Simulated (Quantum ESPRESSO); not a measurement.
## Quantum ESPRESSO run on a (001) slab of ZrB2 (cut from a parent of space group no. 191; 6 atoms in the cell): self-consistent single point

Computed with PBEsol, GBRV 1.5 ultrasoft (PBESOL) pseudopotentials (plane waves; Quantum ESPRESSO 7.5).

The input file:

```fortran
&CONTROL
    calculation = 'scf',
    prefix = 'zrb2',
    outdir = './out',
    pseudo_dir = './',
    tprnfor = .true.,
    tefield = .true.,
    dipfield = .true.,
/
&SYSTEM
    ibrav = 0,
    nat = 6,
    ntyp = 2,
    ecutwfc = 40,
    ecutrho = 320,
    occupations = 'smearing',
    smearing = 'cold',
    degauss = 0.0099958,
    edir = 3,
    emaxpos = 0.970,
    eopreg = 0.05,
    eamp = 0.0,
/
&ELECTRONS
    conv_thr = 1.0d-10,
    mixing_beta = 0.3,
/
ATOMIC_SPECIES
Zr    91.2240  zr_pbesol_v1.uspp.F.UPF
B     10.8100  b_pbesol_v1.4.uspp.F.UPF
ATOMIC_POSITIONS {crystal}
Zr    0.0000000000    0.0000000000    0.4540530000
Zr    0.0000000000    0.0000000000    0.6378420000
B     0.3333333333    0.6666666667    0.3621580000
B     0.6666666667    0.3333333333    0.3621580000
B     0.3333333333    0.6666666667    0.5459470000
B     0.6666666667    0.3333333333    0.5459470000
K_POINTS {automatic}
7 7 1  0 0 0
CELL_PARAMETERS {angstrom}
   3.1694209415     0.0000000000     0.0000000000
  -1.5847104708     2.7447990506     0.0000000000
   0.0000000000     0.0000000000    19.3286000000
```

Output, abridged:

```
     Presently no symmetry can be used with electric field
     G-vector sticks info
     --------------------
     sticks:   dense  smooth     PW     G-vecs:    dense   smooth      PW
     Sum         793     397    121               109539    38631    7151

     bravais-lattice index     =            0
     lattice parameter (alat)  =       5.9893  a.u.
     unit-cell volume          =    1134.7168 (a.u.)^3
     number of atoms/cell      =            6
     number of atomic types    =            2
     number of electrons       =        36.00
     number of Kohn-Sham states=           22
     kinetic-energy cutoff     =      40.0000  Ry
     charge density cutoff     =     320.0000  Ry
     scf convergence threshold =      1.0E-10
     mixing beta               =       0.3000
     number of iterations used =            8  plain     mixing
     Exchange-correlation= SLA  PW   PSX  PSC
                           (   1   4  10   8   0   0   0)

     crystal axes: (cart. coord. in units of alat)
               a(1) = (   1.000000   0.000000   0.000000 )
               a(2) = (  -0.500000   0.866025   0.000000 )
               a(3) = (   0.000000   0.000000   6.098464 )

     reciprocal axes: (cart. coord. in units 2 pi/alat)
               b(1) = (  1.000000  0.577350 -0.000000 )
               b(2) = (  0.000000  1.154701  0.000000 )
               b(3) = (  0.000000 -0.000000  0.163976 )

     ./zr_pbesol_v1.uspp.F.UPF
     Pseudo is Ultrasoft + core correction, Zval = 12.0
     Using radial grid of  887 points,  6 beta functions with:
     Q(r) pseudized with  6 coefficients,  rinner =    1.200   1.200   1.200
                                                       1.200   1.200

     ./b_pbesol_v1.4.uspp.F.UPF
     Pseudo is Ultrasoft + core correction, Zval =  3.0
     Using radial grid of  781 points,  4 beta functions with:
     Q(r) pseudized with  8 coefficients,  rinner =    1.100   1.100   1.100

     atomic species   valence    mass     pseudopotential
     Zr               12.00    91.22400     Zr( 1.00)
     B                 3.00    10.81000     B ( 1.00)

     No symmetry found

   Cartesian axes

     site n.     atom                  positions (alat units)
         1        Zr     tau(   1) = (   0.0000000   0.0000000   2.7690259  )
         2        Zr     tau(   2) = (   0.0000000   0.0000000   3.8898566  )
         3        B      tau(   3) = (  -0.0000000   0.5773503   2.2086076  )
         4        B      tau(   4) = (   0.5000000   0.2886751   2.2086076  )
         5        B      tau(   5) = (  -0.0000000   0.5773503   3.3294382  )
         6        B      tau(   6) = (   0.5000000   0.2886751   3.3294382  )

     number of k points=    25  Marzari-Vanderbilt smearing, width (Ry)=  0.0100
                       cart. coord. in units 2pi/alat
        k(    1) = (   0.0000000   0.0000000   0.0000000), wk =   0.0408163
        k(    2) = (   0.0000000   0.1649572   0.0000000), wk =   0.0816327
        k(    3) = (   0.0000000   0.3299144   0.0000000), wk =   0.0816327
   [... 22 lines left out ...]

     Dense  grid:   109539 G-vectors     FFT dimensions: (  36,  36, 216)

     Smooth grid:    38631 G-vectors     FFT dimensions: (  25,  25, 150)

     Initial potential from superposition of free atoms

     starting charge      35.9949, renormalised to      36.0000

     negative rho (up, down):  1.229E-01 0.000E+00

     Adding external electric field

     Computed dipole along edir(3) :
        Dipole                0.0019 Ry au,          0.0048 Debye
        Dipole field          0.0000 Ry au,

        Potential amp.       -0.0014 Ry
        Total length         34.6995 bohr

     Self-consistent Calculation

     iteration #  1     ecut=    40.00 Ry     beta= 0.30
     Davidson diagonalization with overlap
     ethr =  1.00E-02,  avg # of iterations =  2.0

     negative rho (up, down):  1.238E-01 0.000E+00

     Adding external electric field

     Computed dipole along edir(3) :
        Dipole                3.7175 Ry au,          9.4489 Debye
        Dipole field          0.0412 Ry au,

        Potential amp.       -2.8571 Ry
        Total length         34.6995 bohr

     total energy              =    -221.27682723 Ry
     estimated scf accuracy    <       5.95887993 Ry

     iteration #  2     ecut=    40.00 Ry     beta= 0.30
     Davidson diagonalization with overlap
     ethr =  1.00E-02,  avg # of iterations =  9.0

     negative rho (up, down):  1.234E-01 0.000E+00

     Adding external electric field

     Computed dipole along edir(3) :
        Dipole               -0.2913 Ry au,         -0.7404 Debye
        Dipole field         -0.0032 Ry au,

        Potential amp.        0.2239 Ry
        Total length         34.6995 bohr

     total energy              =    -212.84801294 Ry
     estimated scf accuracy    <     560.04959599 Ry

     iteration #  3     ecut=    40.00 Ry     beta= 0.30
     Davidson diagonalization with overlap
     ethr =  1.00E-02,  avg # of iterations =  7.3

     negative rho (up, down):  1.236E-01 0.000E+00

     Adding external electric field

     Computed dipole along edir(3) :
        Dipole               -0.3195 Ry au,         -0.8121 Debye
        Dipole field         -0.0035 Ry au,

        Potential amp.        0.2456 Ry
        Total length         34.6995 bohr

     total energy              =    -223.67610370 Ry
     estimated scf accuracy    <       3.42550773 Ry

   [... 18 blocks of this kind left out ...]

     iteration # 22     ecut=    40.00 Ry     beta= 0.30
     Davidson diagonalization with overlap
     ethr =  6.57E-12,  avg # of iterations =  2.0

     negative rho (up, down):  1.265E-01 0.000E+00

     Adding external electric field

     Computed dipole along edir(3) :
        Dipole                0.1582 Ry au,          0.4020 Debye
        Dipole field          0.0018 Ry au,

        Potential amp.       -0.1216 Ry
        Total length         34.6995 bohr

     total energy              =    -223.82401566 Ry
     estimated scf accuracy    <          2.1E-10 Ry

     iteration # 23     ecut=    40.00 Ry     beta= 0.30
     Davidson diagonalization with overlap
     ethr =  5.94E-13,  avg # of iterations =  2.3

     negative rho (up, down):  1.265E-01 0.000E+00

     Adding external electric field

     Computed dipole along edir(3) :
        Dipole                0.1582 Ry au,          0.4020 Debye
        Dipole field          0.0018 Ry au,

        Potential amp.       -0.1216 Ry
        Total length         34.6995 bohr

     End of self-consistent calculation

          k = 0.0000 0.0000 0.0000 (  4777 PWs)   bands (ev):

   -46.4524 -45.7022 -24.7664 -24.0590 -24.0306 -24.0306 -23.3560 -23.3560
    -9.2766  -7.4252  -3.2232  -0.8713   0.6006   0.6006   1.4399   2.0810
     2.3770   2.3770   3.5498   3.7892   3.7892   4.1737

          k = 0.0000 0.1650 0.0000 (  4815 PWs)   bands (ev):

   -46.4321 -45.6805 -24.7365 -24.1984 -24.0681 -24.0216 -23.5402 -23.3960
    -8.9519  -7.1764  -2.7523  -0.7478  -0.4115   0.2070   0.9074   1.3649
     1.8699   2.0049   2.9433   3.5553   3.9432   4.6706

   [... 23 blocks of this kind left out ...]

     the Fermi energy is     2.3241 ev

!    total energy              =    -223.82401566 Ry
     estimated scf accuracy    <          2.5E-11 Ry
     smearing contrib. (-TS)   =      -0.00075134 Ry
     internal energy E=F+TS    =    -223.82326432 Ry

     The total energy is F=E-TS. E is the sum of the following terms:
     one-electron contribution =   -1315.05320127 Ry
     hartree contribution      =     660.89717459 Ry
     xc contribution           =     -47.02272344 Ry
     ewald contribution        =     477.35520880 Ry
     electric field correction =       0.00027700 Ry

     convergence has been achieved in  23 iterations

     negative rho (up, down):  1.265E-01 0.000E+00

     Forces acting on atoms (cartesian axes, Ry/au):

     atom    1 type  1   force =     0.00000003    0.00000001   -0.02848710
     atom    2 type  1   force =     0.00000003    0.00000002   -0.04060912
     atom    3 type  2   force =    -0.00000001    0.00000001    0.02251103
     atom    4 type  2   force =    -0.00000002   -0.00000003    0.02251104
     atom    5 type  2   force =    -0.00000002   -0.00000003    0.01203707
     atom    6 type  2   force =    -0.00000001    0.00000001    0.01203708

     Total force =     0.061351     Total SCF correction =     0.000028

   JOB DONE.
```

The run converged in 23 iterations.

The starting cell comes from a database of computed structures (which also holds hypothetical and non-ambient phases and stackings), without a prior relaxation at this level. The slab is cut from that crystal, and its faces are unrelaxed. Its lattice was rescaled in the plane by a random factor within 2.5 % of one. Spin polarisation is off, though cut faces can carry moments; the slab shows no gap. Forces in this geometry exceed 1 eV/Å.

Cost on one core of a shared machine: roughly 2 min.
